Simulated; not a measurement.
DFT, PBE, plane waves, the program's default PAW files: MgI2, atoms displaced (from the phase in space group 164, mp-23205), 3 atoms. Basis and mesh were picked for this test and aren't claimed converged.

```json
{
  "cell": "4.20, 4.20, 7.11 Å; 90, 90, 120°",
  "distance_to_the_nearest_atom": "2.88 to 2.97 Å",
  "task": "single point",
  "k mesh": "6×6×4",
  "hamiltonian.xc": "pbe",
  "kind_of_files": "paw",
  "scf.occupations.method": "fermi_dirac",
  "scf.occupations.width": "0.05 eV",
  "output.forces": "true",
  "binding of workers (--pin)": "off",
  "k-point pools (--kpoint-pools)": "1",
  "memory maximum (--max-ram)": "8GiB",
  "accuracy": "medium (default)",
  "basis.precision": "auto (default)",
  "basis.xc_grid": "2 (default)",
  "scf.mixing.algorithm": "auto (default)",
  "scf.mixing.preconditioner": "auto (default)",
  "scf.convergence.dr2_threshold": "1.08329e-07 (default)",
  "scf.lower_state_search": "light (default)",
  "k-points after symmetry": "76",
  "bands_at_the_start": "26",
  "electrons": "44",
  "plane waves at Γ": "2057",
  "cutoff (eV)": "420",
  "FFT grid": "30×30×48",
  "symmetry_operations": "1"
}
```

One run each.

All on 4 threads. Base settings, kept where nothing else is said: scf.eigensolver.kind = auto (default), scf.eigensolver.mixed_precision = false (default), scf.eigensolver.cushion = auto (default), scf.eigensolver.full_accuracy = false (default), scf.algorithm = auto (default) (scf.eigensolver.max_subspace_factor, scf.eigensolver.real_solve not set). The settings tried:
- scf.eigensolver.kind = davidson
- scf.eigensolver.real_solve = false
- scf.algorithm = direct_min
- scf.eigensolver.kind = davidson, scf.eigensolver.max_subspace_factor = 2
- scf.eigensolver.kind = davidson, scf.eigensolver.cushion = true
- scf.algorithm = density_mixing
- scf.eigensolver.mixed_precision = true
- scf.eigensolver.kind = davidson, scf.eigensolver.mixed_precision = true
- the base settings
- scf.eigensolver.full_accuracy = true
- scf.eigensolver.kind = davidson, scf.eigensolver.max_subspace_factor = 6

Problem. Name the extremes by applications of H to a band: fewest, most, and any that don't converge.

Solution. Fewest applications of H to a band, with those close behind: scf.eigensolver.real_solve = false (32423); the base settings (32878); scf.algorithm = density_mixing (32878). Most among those that reach the base run's result: scf.algorithm = direct_min (79523). All converged.

```json
[
 {"setting": "scf.eigensolver.real_solve = false", "applications of H to a band": "32423", "SCF iterations (all cycles of the run, searches included)": "6", "end": "converged"},
 {"setting": "the base settings", "applications of H to a band": "32878", "SCF iterations (all cycles of the run, searches included)": "6", "end": "converged"},
 {"setting": "scf.algorithm = density_mixing", "applications of H to a band": "32878", "SCF iterations (all cycles of the run, searches included)": "6", "end": "converged"},
 {"setting": "scf.eigensolver.kind = davidson, scf.eigensolver.max_subspace_factor = 6", "applications of H to a band": "41964", "SCF iterations (all cycles of the run, searches included)": "6", "end": "converged"},
 {"setting": "scf.eigensolver.kind = davidson, scf.eigensolver.mixed_precision = true", "applications of H to a band": "42492", "SCF iterations (all cycles of the run, searches included)": "6", "end": "converged"},
 {"setting": "scf.eigensolver.mixed_precision = true", "applications of H to a band": "42492", "SCF iterations (all cycles of the run, searches included)": "6", "end": "converged"},
 {"setting": "scf.eigensolver.kind = davidson", "applications of H to a band": "42568", "SCF iterations (all cycles of the run, searches included)": "6", "end": "converged"},
 {"setting": "scf.eigensolver.kind = davidson, scf.eigensolver.cushion = true", "applications of H to a band": "45460", "SCF iterations (all cycles of the run, searches included)": "6", "end": "converged"},
 {"setting": "scf.eigensolver.kind = davidson, scf.eigensolver.max_subspace_factor = 2", "applications of H to a band": "49797", "SCF iterations (all cycles of the run, searches included)": "6", "end": "converged"},
 {"setting": "scf.eigensolver.full_accuracy = true", "applications of H to a band": "62306", "SCF iterations (all cycles of the run, searches included)": "6", "end": "converged"},
 {"setting": "scf.algorithm = direct_min", "applications of H to a band": "79523", "SCF iterations (all cycles of the run, searches included)": "5", "end": "converged"}
]
```

An iteration's cost differs between solvers, so these counts don't give the time.

Keys are those of the program.
